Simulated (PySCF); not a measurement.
A structure optimised at ωB97X-D3(BJ)/def2-SVP, used in a PySCF frequency run:

```
Si
Cl 1 2.0411
Cl 1 2.0454 2 109.44
Cl 1 2.0454 2 109.44 3 119.59
Si 1 2.3074 2 109.16 3 -120.20
H 5 1.4797 1 114.06 2 180.00
Cl 5 2.0524 6 109.37 1 119.59
Cl 5 2.0524 6 109.37 7 120.82
```

Task: Write its SMILES, formula and point group.

Result: Cl[SiH](Cl)[Si](Cl)(Cl)Cl, Cl₅HSi₂, Cs

Task: What are its rotational constants (standard atomic weights)?

Result: 0.84284, 0.57155, 0.46768 GHz
